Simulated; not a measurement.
## Bands, cutoff and cost in G0W0 for KSrBiWO6 (F-43m)

How do accuracy and time trade against each other in G0W0 on KSrBiWO6 (F-43m)?

Method: G0W0 on PBE, plane waves, PAW; PAW set soft_1.

### 1. Starting point

The structure is cubic, space group F-43m (No. 216). The conventional cell has a = 8.545 Å, b = 8.545 Å, c = 8.545 Å, α = 90.00°, β = 90.00°, γ = 90.00°. Nearest to K lie 12 O at 3.03 Å. Nearest to Sr lie 12 O at 3.03 Å. Bi has 6 O at 2.34 Å nearest. Nearest to W lie 6 O at 1.94 Å. Nearest to O lie 1 W at 1.94 Å and 1 Bi at 2.34 Å and 2 K at 3.03 Å and 2 Sr at 3.03 Å. Farther neighbours and most contacts between anions are not listed.

The cell is the Materials Project's (PBE, PBE+U or r2SCAN) relaxed one; the ions were relaxed with PBE or PBE+U in the database cell. Spin-orbit coupling is left out unless a step names it.

### 2. 140 empty bands, screening to 54 eV

G0W0 replaces the xc potential by the self-energy, built once from these orbitals. Only a window of levels is corrected, while the sums run over the empty bands that the input names. This step takes PAW set soft_1 files.

Contents of input.yaml:

```yaml
crystal:
  lattice:
    - [0.0, 4.27241772, 4.27241772]
    - [4.27241772, 0.0, 4.27241772]
    - [4.27241772, 4.27241772, 0.0]
  atoms:
    - { symbol: K, position: [0.25, 0.25, 0.25] }
    - { symbol: Sr, position: [0.75, 0.75, 0.75] }
    - { symbol: Bi, position: [0.0, 0.0, 0.0] }
    - { symbol: W, position: [0.5, 0.5, 0.5] }
    - { symbol: O, position: [0.7264775472, 0.2735224528, 0.2735224528] }
    - { symbol: O, position: [0.2735224528, 0.7264775472, 0.7264775472] }
    - { symbol: O, position: [0.7264775472, 0.7264775472, 0.2735224528] }
    - { symbol: O, position: [0.2735224528, 0.2735224528, 0.7264775472] }
    - { symbol: O, position: [0.2735224528, 0.7264775472, 0.2735224528] }
    - { symbol: O, position: [0.7264775472, 0.2735224528, 0.7264775472] }
kpoints:
  mp_grid: { grid: [4, 4, 4] }
hamiltonian:
  xc: pbe
  pseudopotentials: { kind: paw, paw: { folder: soft_1 } }
scf:
  occupations: { method: fixed }
gw:
  n_empty_bands: 140
  ecut_chi: 54
  qp_bands: [v3, c3]
  qp_kpoints: band_edges
  screening: { model: contour_deformation }
```

Command:

```console
$ dft run input.yaml --threads 2 --pin off --max-ram 92160MiB --backend cuda --events-out ev --progress --plain --runs-dir out --devices 1 --max-vram 13GiB
```

Numbers of over 12 decimals in the logs are rounded to 6 here.

Log:

```text
GPUs: using 1 of 1 available (devices: 1).
Engine: dft, x86_64-unknown-linux-gnu
Pseudopotentials: kind: paw
Pseudopotential: K, paw, valence charge 9, recommended cutoff 420 eV (normal), soft_1/K.paw
Pseudopotential: Sr, paw, valence charge 10, recommended cutoff 420 eV (normal), soft_1/Sr.paw
Pseudopotential: Bi, paw, valence charge 15, recommended cutoff 420 eV (normal), soft_1/Bi.paw
Pseudopotential: W, paw, valence charge 14, recommended cutoff 420 eV (normal), soft_1/W.paw
Pseudopotential: O, paw, valence charge 6, recommended cutoff 420 eV (normal), soft_1/O.paw
Functional definition: PBE
  parameter kappa = 0.804
  parameter beta = 0.066725
  exchange = pbe_x(kappa = kappa, mu = beta*pi^2/3)
  correlation = pbe_c(beta = beta)
device memory: the entry about to start is reckoned to put 2.6 GiB on a device that reports 36.8 GiB free (of which the cap on the GPU budget leaves the run 13.0 GiB)
GPU FFT provider: cuFFT
GPU libraries: cuBLAS 13.8.2, cuFFT 12.4.0, cuSOLVER 12.3.4
Crystal: 10 atoms, lattice volume = 155.974 Å³
Basis set: ecut = 420 eV, 3071 PW (Γ)
Bands: 52, of which v1, the nominal top of the filled ones, is band 42 counted from 1 (41 counted from 0)
Symmetry: 24 space group operations
Space group: F-43m (ITA 216), of the structure as read, at distance tolerance 5.4e-5 Å
k-points: 8 of 64 (time reversal used)
Non-local potential: K, projectors of the file, l = 0: 3, l = 1: 2, l = 2: 2
Non-local potential: Sr, projectors of the file, l = 0: 3, l = 1: 2, l = 2: 2
Non-local potential: Bi, projectors of the file, l = 0: 2, l = 1: 2, l = 2: 2, l = 3: 1
Non-local potential: W, projectors of the file, l = 0: 3, l = 1: 2, l = 2: 2, l = 3: 1
Non-local potential: O, projectors of the file, l = 0: 2, l = 1: 2, l = 2: 1
PAW form: soft (Blöchl's): semilocal exchange-correlation on the pseudo side does not see the compensation charge
PAW one-centre angular grid: K, 110 points (default); XC on 64 Gauss nodes
PAW one-centre angular grid: Sr, 110 points (default); XC on 64 Gauss nodes
PAW one-centre angular grid: Bi, 590 points (default); XC on 64 Gauss nodes
PAW one-centre angular grid: W, 590 points (default); XC on 64 Gauss nodes
PAW one-centre angular grid: O, 110 points (default); XC on 64 Gauss nodes
Initial density: superposition of atomic densities (chi_scale 0.1, normalization cell, long waves kept (reshape's long-wave potential 0.02 eV rms))
Initial wavefunctions: pseudopotential atomic-orbital guess
GPU buffer pool allocated for 91125 grid points (all kernels)
GPU transforms: local potential and band sums: pruned to the plane-wave sphere, on 45×45×45
Functional: x = pbe(κ = 0.804, μ = 0.219515), c = pbe(β = 0.066725)
SCF iter   1: F=—  HF=-31281.520705 eV  |F-HF|=—  |Δ(HF+E_count)|=         —  Δρ=7.11e-2  dr2=1.51e1  ethr=3.10e-3  ⟨swp⟩=6.4  Hψ=1601  notcnv=0  defer=40
preconditioner: auto → Resta (q_TF=auto, 2.461 Å⁻¹)  ε∞=3.8  [insulator: Δε(μ)=2.799 eV  Ē_g=15.193 eV  n_scr=50 (ndim 8)  ℏωp=25.2 eV  f_vac=0.000  ε∞_Penn≈3.8]
SCF iter   2: F=—  HF=-31277.848711 eV  |F-HF|=—  |Δ(HF+E_count)|=    3.67e0  Δρ=3.26e-2  dr2=1.54e0  ethr=3.10e-3  ⟨swp⟩=4.0  Hψ=923  notcnv=0  defer=57
SCF iter   3: F=—  HF=-31277.508978 eV  |F-HF|=—  |Δ(HF+E_count)|=   3.40e-1  Δρ=1.47e-2  dr2=4.24e-1  ethr=1.83e-3  ⟨swp⟩=2.8  Hψ=732  notcnv=0  defer=59
SCF iter   4: F=—  HF=-31277.448243 eV  |F-HF|=—  |Δ(HF+E_count)|=   6.07e-2  Δρ=6.41e-3  dr2=6.38e-2  ethr=5.05e-4  ⟨swp⟩=2.1  Hψ=725  notcnv=0  defer=58
SCF iter   5: F=—  HF=-31277.449551 eV  |F-HF|=—  |Δ(HF+E_count)|=   1.31e-3  Δρ=1.74e-3  dr2=4.93e-3  ethr=7.60e-5  ⟨swp⟩=2.9  Hψ=632  notcnv=0  defer=59
SCF iter   6: F=—  HF=-31277.451196 eV  |F-HF|=—  |Δ(HF+E_count)|=   1.65e-3  Δρ=5.87e-4  dr2=1.03e-3  ethr=5.87e-6  ⟨swp⟩=3.0  Hψ=733  notcnv=0  defer=59
SCF iter   7: F=—  HF=-31277.451114 eV  |F-HF|=—  |Δ(HF+E_count)|=   8.20e-5  Δρ=1.81e-4  dr2=8.58e-5  ethr=1.22e-6  ⟨swp⟩=2.0  Hψ=562  notcnv=0  defer=59
SCF iter   8: F=—  HF=-31277.451107 eV  |F-HF|=—  |Δ(HF+E_count)|=   7.11e-6  Δρ=8.72e-5  dr2=2.06e-5  ethr=1.02e-7  ⟨swp⟩=2.5  Hψ=611  notcnv=0  defer=54
SCF iter   9: F=—  HF=-31277.451104 eV  |F-HF|=—  |Δ(HF+E_count)|=   3.18e-6  Δρ=7.09e-6  dr2=1.51e-7  ethr=2.45e-8  ⟨swp⟩=2.1  Hψ=540  notcnv=0  defer=54
SCF iter  10: F=-31277.451104 eV  HF=-31277.451104 eV  |F-HF|=1.71e-9  |Δ(HF+E_count)|=   1.03e-8  Δρ=1.64e-6  dr2=6.81e-9  ethr=1.19e-10  ⟨swp⟩=13.2  Hψ=1794  notcnv=0
SCF 1 converged in 10 iterations: F = -31277.451104 eV  dr2 = 6.81e-9
  greatest PAW one-centre occupation: 1.000 electrons in one spin orbital (limit 2), on the W atom at site 3 (counted from 0), in its partial waves of l = 0
device memory: the entry about to start is reckoned to put 3.2 GiB on a device that reports 36.7 GiB free (of which the cap on the GPU budget leaves the run 13.0 GiB)
NSCF: frozen V_eff on 8 k-points
the band table was solved once the SCF had ended and its energy, with any forces and stress, was formed, with the checks that follow a solve (1730 applications of the Hamiltonian). They found nothing against the state; the energy, forces and stress were not computed again (output.eigenvalues in the input reference)
device memory: the entry about to start is reckoned to put 3.0 GiB on a device that reports 36.8 GiB free (of which the cap on the GPU budget leaves the run 13.0 GiB)
NSCF: frozen V_eff on 8 k-points
G₀W₀ screening: q 1/8
[... further progress lines ...]
device memory: the entry about to start is reckoned to put 1.1 GiB on a device that reports 47.2 GiB free (of which the cap on the GPU budget leaves the run 13.0 GiB)
NSCF: frozen V_eff on 1 k-points
SCF converged after 10 iterations
Free energy (F): -31277.451104 eV
Harris-Foulkes:  -31277.451104 eV  (|F-HF|=1.71e-9)
Internal energy: -31277.451104 eV  (E = F + TS)
E sigma→0 (E₀):  -31277.451104 eV
Fermi energy:    8.550907 eV
--- Per-component energies (eV) ---
  E_band       = -530.805047
  E_kinetic    = 2159.990697
  E_local      = -5783.473109  (includes V_loc(G=0)·N_el)
  E_nonlocal   = 943.413948
  E_hartree    = 2079.865990
  E_xc         = -1160.916966
  E_vxc        = -1232.393735  (∫ρ·V_xc dr)
  E_paw        = -23682.609111  (= ΣΔE_a)
  E_vpaw       = -778.082562  (= ΣTr[D̂ρ^β])
  E_aug_tail   = 0.004832  (compensation charges beyond the density's cutoff)
  E_ewald      = -5833.727384
  E_smearing   = -0.000000  (= −TS)
  E_closure    = 0.000000  (closes the sum)
  Σ components = -31277.451104   (vs F -31277.451104, Δ=0.00e0)
--- Band table (eV; the first three rows and the last of 8) ---
  k-point 0: bands = [... 38 lower, 6.7914, 7.6687, 7.6687, 7.6687, 10.9414, 10.9414, 10.9414, 12.5853, ... 6 higher]
  k-point 1: bands = [... 38 lower, 7.4221, 7.4221, 7.5589, 7.8577, 10.7856, 11.0454, 11.0454, 12.5595, ... 6 higher]
  k-point 2: bands = [... 38 lower, 7.0982, 7.0982, 7.4129, 8.5509, 10.5375, 11.0346, 11.0346, 12.5573, ... 6 higher]
  k-point 7: bands = [... 38 lower, 6.9462, 7.2872, 7.3684, 7.6058, 11.0975, 11.1263, 11.6772, 12.4992, ... 6 higher]
--- G₀W₀: contour deformation, 6 samples at zero and on the imaginary axis and 2 off it, 64 q-points, 140 empty bands' worth ---
  eigenvalues of the whole cell's RPA ε∞ on this k-mesh (on a slab, of 1 + 4πα/V) = 5.5270, 5.5270, 5.5270; static W/v taken at q = 0 is 0.180929
  bands read: the sum over 182 bands ends inside a degenerate multiplet in 1 slot, whose members it reads at an even weight; the widest, k=2: bands 182 to 183 (counted from 1) at 1/2 each
  gw.qp_kpoints: band_edges: 8 of 8 stored k-points solved, in 1 pass; an edge of the gap read off the rows below is read off those points alone
    ik  band        ε_KS         Σx   Σc(E_QP)       V_xc       Z   E_QP_lin       E_QP  E_QP is
     0    40      7.6687   -25.7541     5.0722   -20.5984  0.7203     7.5851     7.5853  root
     0    41      7.6687   -25.7541     5.0722   -20.5984  0.7203     7.5851     7.5853  root
     0    42      7.6687   -25.7541     5.0722   -20.5984  0.7203     7.5851     7.5853  root
     0    43     10.9414   -14.7983    -3.9260   -19.8607  0.7690    12.1007    12.0778  root
     0    44     10.9414   -14.7983    -3.9260   -19.8607  0.7690    12.1007    12.0778  root
     0    45     10.9414   -14.7983    -3.9260   -19.8607  0.7690    12.1007    12.0778  root
     1    40      7.4221   -25.3034     5.0514   -20.1260  0.7190     7.2958     7.2961  root
     1    41      7.5589   -25.6103     5.1017   -20.4001  0.7189     7.4501     7.4503  root
     1    42      7.8577   -24.9744     3.5000   -21.6309  0.7558     8.0138     8.0142  root
     1    43     10.7856   -14.3373    -3.7411   -19.1556  0.7755    11.8818    11.8628  root
     1    44     11.0454   -14.9343    -3.8751   -19.9630  0.7676    12.2230    12.1990  root
     1    45     11.0454   -14.9343    -3.8751   -19.9630  0.7676    12.2230    12.1990  root
     2    40      7.0982   -24.7357     5.0108   -19.5495  0.7164     6.9221     6.9228  root
     2    41      7.4129   -25.4199     5.1576   -20.1168  0.7166     7.2669     7.2674  root
     2    42      8.5509   -25.4442     3.3696   -22.3264  0.7627     8.8019     8.8027  root
     2    43     10.5375   -13.5689    -3.7175   -18.2945  0.7838    11.5608    11.5455  root
     2    44     11.0346   -14.5951    -3.7865   -19.5147  0.7722    12.1898    12.1677  root
     2    45     11.0346   -14.5951    -3.7865   -19.5147  0.7722    12.1898    12.1677  root
     3    40      7.3219   -25.2312     5.0955   -19.9869  0.7174     7.1726     7.1731  root
     3    41      7.6319   -25.4170     3.7010   -21.8482  0.7526     7.7639     7.7641  root
     3    42      7.6502   -25.7018     5.0714   -20.5428  0.7201     7.5624     7.5626  root
     3    43     10.8477   -14.3700    -4.0138   -19.4978  0.7725    11.9836    11.9619  root
     3    44     11.2294   -15.6504    -3.8568   -20.7110  0.7607    12.4613    12.4332  root
     3    45     11.2294   -15.6504    -3.8568   -20.7110  0.7607    12.4613    12.4332  root
[...]
6    44     11.6788   -16.7246    -4.1236   -22.1582  0.7464    13.0299    12.9888  root
     6    45     11.6788   -16.7246    -4.1236   -22.1582  0.7464    13.0299    12.9888  root
     7    40      7.2872   -25.1507     5.0636   -19.9366  0.7180     7.1361     7.1366  root
     7    41      7.3684   -25.2625     5.1256   -19.9859  0.7167     7.2170     7.2175  root
     7    42      7.6058   -25.6998     3.8728   -21.9488  0.7492     7.7274     7.7277  root
     7    43     11.0975   -14.9459    -3.9562   -20.0769  0.7664    12.2980    12.2724  root
     7    44     11.1263   -15.2596    -3.8882   -20.3232  0.7642    12.3273    12.3017  root
     7    45     11.6772   -16.7063    -4.1278   -22.1437  0.7465    13.0279    12.9868  root
```

Run time: 12 s. Hardware: 1 × NVIDIA H100 80GB HBM3 (shared by 6 runs) with 2 threads of AMD EPYC 7R13 (Zen 3), shared host; peak memory 1.2 GiB.

Reading the cycles: dr2 is the Hartree energy of the density residual (eV), the measure of convergence; HF is the Harris–Foulkes estimate of the energy, which meets the free energy F at convergence.

This step gave:

- bands summed: 182
- RPA ε∞ on this mesh (eigenvalues): 5.527, 5.527, 5.527
- plane waves in the screening matrix: 137
- q-points in the mesh: 64
- G0W0 gap on the mesh: 2.743 eV
- k of the valence top: 0, 0, -0.5
- k of the conduction bottom: 0, 0, -0.5
- starting gap on the mesh: 1.987 eV
- Z at the valence top: 0.7627
- Z at the conduction bottom: 0.7838
- least direct G0W0 gap on the computed points: 2.743 eV

The gap on the mesh goes from 1.99 eV to 2.74 eV, a correction of +0.76 eV. Between the two edge states, bare exchange in place of the xc potential would open the gap by 7.84 eV, and correlation takes back 7.09 eV.

### 3. 397 empty bands, screening to 108 eV

Bands and screening cutoff are moved together, since each hides the error of the other.

Edit input.yaml of step 2 so:

```diff
@@ -24,4 +24,4 @@
 gw:
-  n_empty_bands: 140
-  ecut_chi: 54
+  n_empty_bands: 397
+  ecut_chi: 108
   qp_bands: [v3, c3]
```

Log:

```text
GPUs: using 1 of 1 available (devices: 1).
[...]
GPU FFT provider: cuFFT
GPU libraries: cuBLAS 13.8.2, cuFFT 12.4.0, cuSOLVER 12.3.4
Crystal: 10 atoms, lattice volume = 155.974 Å³
Basis set: ecut = 420 eV, 3071 PW (Γ)
Bands: 52, of which v1, the nominal top of the filled ones, is band 42 counted from 1 (41 counted from 0)
Symmetry: 24 space group operations
[...]
k-points: 8 of 64 (time reversal used)
[...]
GPU buffer pool allocated for 91125 grid points (all kernels)
[...]
SCF iter   1: F=—  HF=-31281.520705 eV  |F-HF|=—  |Δ(HF+E_count)|=         —  Δρ=7.11e-2  dr2=1.51e1  ethr=3.10e-3  ⟨swp⟩=6.4  Hψ=1601  notcnv=0  defer=40
[...]
SCF iter  10: F=-31277.451104 eV  HF=-31277.451104 eV  |F-HF|=1.71e-9  |Δ(HF+E_count)|=   1.03e-8  Δρ=1.64e-6  dr2=6.81e-9  ethr=1.19e-10  ⟨swp⟩=13.2  Hψ=1794  notcnv=0
SCF 1 converged in 10 iterations: F = -31277.451104 eV  dr2 = 6.81e-9
[...]
NSCF: frozen V_eff on 8 k-points
[...]
G₀W₀ screening: q 1/8
[... further progress lines ...]
[...]
SCF converged after 10 iterations
Free energy (F): -31277.451104 eV
[...]
Internal energy: -31277.451104 eV  (E = F + TS)
E sigma→0 (E₀):  -31277.451104 eV
Fermi energy:    8.550907 eV
[...]
--- Band table (eV; the first three rows and the last of 8) ---
  k-point 0: bands = [... 38 lower, 6.7914, 7.6687, 7.6687, 7.6687, 10.9414, 10.9414, 10.9414, 12.5853, ... 6 higher]
  k-point 1: bands = [... 38 lower, 7.4221, 7.4221, 7.5589, 7.8577, 10.7856, 11.0454, 11.0454, 12.5595, ... 6 higher]
  k-point 2: bands = [... 38 lower, 7.0982, 7.0982, 7.4129, 8.5509, 10.5375, 11.0346, 11.0346, 12.5573, ... 6 higher]
  k-point 7: bands = [... 38 lower, 6.9462, 7.2872, 7.3684, 7.6058, 11.0975, 11.1263, 11.6772, 12.4992, ... 6 higher]
[...]
0    40      7.6687   -25.7541     4.8401   -20.5984  0.7125     7.3510     7.3531  root
     0    41      7.6687   -25.7541     4.8401   -20.5984  0.7125     7.3510     7.3531  root
     0    42      7.6687   -25.7541     4.8401   -20.5984  0.7125     7.3510     7.3531  root
     0    43     10.9414   -14.7983    -4.2804   -19.8607  0.7627    11.7333    11.7233  root
     0    44     10.9414   -14.7983    -4.2804   -19.8607  0.7627    11.7333    11.7233  root
     0    45     10.9414   -14.7983    -4.2804   -19.8607  0.7627    11.7333    11.7233  root
     1    40      7.4221   -25.3034     4.8260   -20.1260  0.7116     7.0680     7.0707  root
     1    41      7.5589   -25.6103     4.8746   -20.4001  0.7112     7.2209     7.2232  root
[...]
7    42      7.6058   -25.6998     3.5367   -21.9488  0.7426     7.3908     7.3915  root
     7    43     11.0975   -14.9459    -4.3131   -20.0769  0.7599    11.9269    11.9154  root
     7    44     11.1263   -15.2596    -4.2438   -20.3232  0.7575    11.9575    11.9460  root
     7    45     11.6772   -16.7063    -4.4973   -22.1437  0.7389    12.6362    12.6172  root
```

Wall time 24 s (1 × NVIDIA H100 80GB HBM3 (shared by 6 runs) with 2 threads); peak memory 1.6 GiB; 28 s of CPU time.

Numbers from this step:

```
bands summed                                 : 439
RPA ε∞ on this mesh (eigenvalues)            : 5.467, 5.467, 5.467
plane waves in the screening matrix          : 411
q-points in the mesh                         : 64
G0W0 gap on the mesh                         : 2.787 eV
k of the valence top                         : 0, 0, -0.5
k of the conduction bottom                   : 0, 0, -0.5
starting gap on the mesh                     : 1.987 eV
Z at the valence top                         : 0.7555
Z at the conduction bottom                   : 0.7782
least direct G0W0 gap on the computed points : 2.787 eV
```

Against the run with 4×4×4 mesh, 140 empty bands, screening to 54 eV, PAW set soft_1 files, the gap moves by +0.04 eV.

### 4. 855 empty bands, screening to 180 eV

Edit input.yaml of step 3 so:

```diff
@@ -24,4 +24,4 @@
 gw:
-  n_empty_bands: 397
-  ecut_chi: 108
+  n_empty_bands: 855
+  ecut_chi: 180.0
   qp_bands: [v3, c3]
```

Log:

```text
GPUs: using 1 of 1 available (devices: 1).
[...]
GPU FFT provider: cuFFT
GPU libraries: cuBLAS 13.8.2, cuFFT 12.4.0, cuSOLVER 12.3.4
Crystal: 10 atoms, lattice volume = 155.974 Å³
Basis set: ecut = 420 eV, 3071 PW (Γ)
Bands: 52, of which v1, the nominal top of the filled ones, is band 42 counted from 1 (41 counted from 0)
Symmetry: 24 space group operations
[...]
k-points: 8 of 64 (time reversal used)
[...]
1    41      7.5589   -25.6103     4.6596   -20.4001  0.7067     7.0016     7.0083  root
[...]
7    42      7.6058   -25.6998     3.2544   -21.9488  0.7389     7.1050     7.1093  root
     7    43     11.0975   -14.9459    -4.5087   -20.0769  0.7573    11.7262    11.7199  root
     7    44     11.1263   -15.2596    -4.4419   -20.3232  0.7549    11.7543    11.7480  root
     7    45     11.6772   -16.7063    -4.7159   -22.1437  0.7358    12.4092    12.3986  root
[key lines of the parts left out:]
SCF converged after 10 iterations
Free energy (F): -31277.451104 eV
Fermi energy:    8.550907 eV
```

It took 47 s on 1 × NVIDIA H100 80GB HBM3 (shared by 6 runs) with 2 threads; peak memory 2.8 GiB.

This step gave:

```yaml
bands_summed: 897
rpa_eps_infinity_on_this_mesh_eigenvalues: 5.422, 5.422, 5.422
plane_waves_in_the_screening_matrix: 869
g0w0_gap_on_the_mesh: 2.935 eV
k_of_the_valence_top: 0, 0, -0.5
k_of_the_conduction_bottom: 0, 0, -0.5
starting_gap_on_the_mesh: 1.987 eV
least_direct_g0w0_gap_on_the_computed_points: 2.935 eV
```

Against the run with 4×4×4 mesh, 397 empty bands, screening to 108 eV, PAW set soft_1 files, the gap moves by +0.15 eV.

[end of part 1 of 2]

[Paths, hosts, dates, memory and timing lines, banners, echoed tables and standing remarks are left out of the program output.]

[Logs are printed without paths, hosts, clocks, repeated set-up lines and the standing remarks that a program may print on its own settings, such as how far it seeks lower states.]

[Runs of the session that timed out or met a known fault of the program may be left out.]

[Cells called generated may have been cut or substituted from an entry of the Crystallography Open Database or the Materials Project.]

[Hosts, paths, dates, database ids (printed as entryN), source tags and the programs' standing remarks are cut or masked in the printed files.]
